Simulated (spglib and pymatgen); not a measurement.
# Li2MgBr4 structure problem

Space group Cmmm (No. 65); a = 7.751 Å, b = 10.956 Å, c = 3.865 Å, α = β = γ = 90.00°

```
atom  site  symmetry       x       y       z
----  ----  --------  ------  ------  ------
Li      4f     ..2/m  0.2500  0.2500  0.5000
Mg      2a       mmm  0.0000  0.0000  0.0000
Br      4h       2mm  0.2602  0.5000  0.5000
Br      4i       m2m  0.0000  0.2435  0.0000
```

With the formal charges Li +1, Mg +2, Br -1, give the electrostatic site potentials and the Ewald energy per formula unit.

Ewald energy -42.42 eV per Li2MgBr4 (-4093 kJ/mol). Potentials: Li (4f) -9.19 V, Mg (2a) -14.34 V, Br (4h) 9.50 V, Br (4i) 9.39 V (zero of potential: the cell average). This is the point-charge term alone, without repulsion, polarisation or covalency.

Coordinates from mp-29009 of the Materials Project (computed, not measured). Analysis: spglib and pymatgen, 0.01 Å.
